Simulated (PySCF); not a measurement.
Gas-phase reaction: 2 H2SiNH + 2 N2 = 2 Si + 3 N2H2

Energies from PySCF, thermal terms from the rigid-rotor harmonic-oscillator model, ideal gas at 1 bar. † marks an energy on the PBE0/def2-TZVP geometry and frequencies. CCSD(T) freezes the core. Open shells (unrestricted): Si (multiplicity 3); the rest are closed-shell singlets. Spin-orbit splitting is ignored; it lowers the true energy and changes the entropy of Si. H2SiNH: computed as isolated molecules; such fragments, hydroxides, amides, oligomers or adducts are transient or little studied in the gas. CCSD(T) isn't extrapolated to the basis-set limit.

PBE/def2-TZVP† gives ΔH°(298 K) = 1115 kJ.

Question: What do PBE0/def2-SVP†, CCSD(T)/def2-TZVPP†, ωB97X-V/def2-TZVP† give?

Answer: PBE0/def2-SVP†: 1054 kJ; CCSD(T)/def2-TZVPP†: 1151 kJ; ωB97X-V/def2-TZVP†: 1167 kJ. For scale, ΔH°(298 K) is 1115 kJ at this level, 1167 kJ at ωB97M-V/def2-TZVP†, and runs from 950 to 1234 kJ over the 20 levels computed.
